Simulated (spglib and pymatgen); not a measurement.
Space group Fm-3m (No. 225); a = b = c = 8.530 Å, α = β = γ = 90.00°

```tsv
atom	site	symmetry	x	y	z
Ba	8c	-43m	0.2500	0.2500	0.2500
Ta	4a	m-3m	0.0000	0.0000	0.0000
Tl	4b	m-3m	0.5000	0.5000	0.5000
O	24e	4m.m	0.0000	0.0000	0.2346
```

Problem. How many optical modes are there at Γ, of which symmetry, and which show in IR and Raman spectra?

Solution. Point group m-3m, 10 atoms in the primitive cell, 30 modes. Γ = A1g + Eg + T1g + 2T2g + 5T1u + T2u. Acoustic: T1u. IR active: 4T1u. Raman active: A1g + Eg + 2T2g. Silent: T1g + T2u. (Labels as in phonopy's character tables, standard setting.)

Coordinates from mp-1205650 of the Materials Project (computed, not measured). Analysis: spglib and pymatgen, 0.01 Å.
